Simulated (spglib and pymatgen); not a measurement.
# MnTl2SnTe4 structure problem

An unreduced description of a crystal follows.

```
MnTl2SnTe4
1.0
    0.00000    -8.67942     0.00000
    4.33971     4.33971     3.55045
   -8.67942     0.00000     0.00000
Mn Sn Te Tl
1 1 4 2
Cartesian
 -1.64644   1.40134   1.62451
 -5.98615  -2.93837   1.62451
  1.16526  -4.46639   3.42601
 -0.11843  -0.12668   3.37346
 -4.45814  -1.41036   3.42601
 -3.17445   2.92935   3.37346
 -5.98615   1.40134   1.62451
 -1.64644  -2.93837   1.62451
```

Task: Find the space group, the conventional cell and the occupied Wyckoff positions.

Result: Tetragonal, point group -42m, Pearson symbol tI16; the primitive cell holds 8 atoms. Sites, in one of the equivalent choices of origin:

Space group I-42m (No. 121); a = b = 8.6794 Å, c = 7.1009 Å, α = β = γ = 90.00°

```csv
atom,site,symmetry,x,y,z
Mn,2b,-42m,0.0000,0.0000,0.5000
Tl,4c,222.,0.0000,0.5000,0.0000
Sn,2a,-42m,0.0000,0.0000,0.0000
Te,8i,..m,0.1761,0.1761,0.2537
```

Structure: Materials Project mp-569859, relaxed with DFT. Analysis: spglib and pymatgen, 0.01 Å.
